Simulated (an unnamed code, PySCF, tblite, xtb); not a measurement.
Dissociation curve of OH, doublet.

Levels of theory: UKS-M06-2X/6-31G* = unrestricted M06-2X/6-31G*, spherical d (PySCF); GFN1-xTB (xtb); GFN2-xTB, 300 K electronic temperature (tblite); MRCISD+Q = FIC MRCISD+Q on CASSCF(7,5)/cc-pVTZ, frozen core (unnamed code).

Energies relative to the lowest point of each curve near equilibrium, in kJ/mol; the last columns give the difference from MRCISD+Q:

```json
[
 {"R / Å": "0.73", "UKS-M06-2X/6-31G*": "273.1", "GFN1-xTB": "245.3", "GFN2-xTB": "236.2", "MRCISD+Q": "254.9", "UKS-M06-2X/6-31G* − MRCISD+Q": "18.2", "GFN1-xTB − MRCISD+Q": "-9.6", "GFN2-xTB − MRCISD+Q": "-18.7"},
 {"R / Å": "0.78", "UKS-M06-2X/6-31G*": "151.4", "GFN1-xTB": "131.7", "GFN2-xTB": "123.4", "MRCISD+Q": "139.1", "UKS-M06-2X/6-31G* − MRCISD+Q": "12.4", "GFN1-xTB − MRCISD+Q": "-7.3", "GFN2-xTB − MRCISD+Q": "-15.7"},
 {"R / Å": "0.83", "UKS-M06-2X/6-31G*": "74.1", "GFN1-xTB": "61.9", "GFN2-xTB": "55.7", "MRCISD+Q": "66.2", "UKS-M06-2X/6-31G* − MRCISD+Q": "8.0", "GFN1-xTB − MRCISD+Q": "-4.3", "GFN2-xTB − MRCISD+Q": "-10.5"},
 {"R / Å": "0.88", "UKS-M06-2X/6-31G*": "28.7", "GFN1-xTB": "22.4", "GFN2-xTB": "18.7", "MRCISD+Q": "24.2", "UKS-M06-2X/6-31G* − MRCISD+Q": "4.5", "GFN1-xTB − MRCISD+Q": "-1.8", "GFN2-xTB − MRCISD+Q": "-5.5"},
 {"R / Å": "0.92", "UKS-M06-2X/6-31G*": "9.1", "GFN1-xTB": "6.3", "GFN2-xTB": "4.4", "MRCISD+Q": "6.8", "UKS-M06-2X/6-31G* − MRCISD+Q": "2.3", "GFN1-xTB − MRCISD+Q": "-0.5", "GFN2-xTB − MRCISD+Q": "-2.4"},
 {"R / Å": "0.95", "UKS-M06-2X/6-31G*": "1.9", "GFN1-xTB": "1.0", "GFN2-xTB": "0.3", "MRCISD+Q": "1.1", "UKS-M06-2X/6-31G* − MRCISD+Q": "0.9", "GFN1-xTB − MRCISD+Q": "-0.1", "GFN2-xTB − MRCISD+Q": "-0.8"},
 {"R / Å": "0.97", "UKS-M06-2X/6-31G*": "0.0", "GFN1-xTB": "0.0", "GFN2-xTB": "0.0", "MRCISD+Q": "0.0", "UKS-M06-2X/6-31G* − MRCISD+Q": "0.0", "GFN1-xTB − MRCISD+Q": "0.0", "GFN2-xTB − MRCISD+Q": "0.0"},
 {"R / Å": "1.00", "UKS-M06-2X/6-31G*": "0.8", "GFN1-xTB": "1.8", "GFN2-xTB": "2.5", "MRCISD+Q": "1.9", "UKS-M06-2X/6-31G* − MRCISD+Q": "-1.2", "GFN1-xTB − MRCISD+Q": "-0.1", "GFN2-xTB − MRCISD+Q": "0.6"},
 {"R / Å": "1.03", "UKS-M06-2X/6-31G*": "5.2", "GFN1-xTB": "6.8", "GFN2-xTB": "8.0", "MRCISD+Q": "7.3", "UKS-M06-2X/6-31G* − MRCISD+Q": "-2.1", "GFN1-xTB − MRCISD+Q": "-0.5", "GFN2-xTB − MRCISD+Q": "0.7"},
 {"R / Å": "1.06", "UKS-M06-2X/6-31G*": "12.5", "GFN1-xTB": "14.4", "GFN2-xTB": "15.8", "MRCISD+Q": "15.5", "UKS-M06-2X/6-31G* − MRCISD+Q": "-3.0", "GFN1-xTB − MRCISD+Q": "-1.0", "GFN2-xTB − MRCISD+Q": "0.3"},
 {"R / Å": "1.14", "UKS-M06-2X/6-31G*": "42.5", "GFN1-xTB": "44.6", "GFN2-xTB": "44.3", "MRCISD+Q": "46.9", "UKS-M06-2X/6-31G* − MRCISD+Q": "-4.4", "GFN1-xTB − MRCISD+Q": "-2.3", "GFN2-xTB − MRCISD+Q": "-2.6"},
 {"R / Å": "1.21", "UKS-M06-2X/6-31G*": "76.6", "GFN1-xTB": "79.0", "GFN2-xTB": "75.2", "MRCISD+Q": "81.3", "UKS-M06-2X/6-31G* − MRCISD+Q": "-4.6", "GFN1-xTB − MRCISD+Q": "-2.3", "GFN2-xTB − MRCISD+Q": "-6.1"},
 {"R / Å": "1.31", "UKS-M06-2X/6-31G*": "131.4", "GFN1-xTB": "135.2", "GFN2-xTB": "124.0", "MRCISD+Q": "134.6", "UKS-M06-2X/6-31G* − MRCISD+Q": "-3.2", "GFN1-xTB − MRCISD+Q": "0.6", "GFN2-xTB − MRCISD+Q": "-10.6"}
]
```

UKS-M06-2X/6-31G* is furthest from MRCISD+Q at 0.73 (18.2 kJ/mol, above); its mean absolute difference over the points is 5.0 kJ/mol.

GFN1-xTB is furthest from MRCISD+Q at 0.73 (-9.6 kJ/mol, below); its mean absolute difference over the points is 2.3 kJ/mol.

GFN2-xTB is furthest from MRCISD+Q at 0.73 (-18.7 kJ/mol, below); its mean absolute difference over the points is 5.7 kJ/mol.

The scan ran from 0.73 to 3.95 Å; beyond the distances shown one of the unrestricted levels run for this scan, shown here or not, changes its spin distribution in one step.
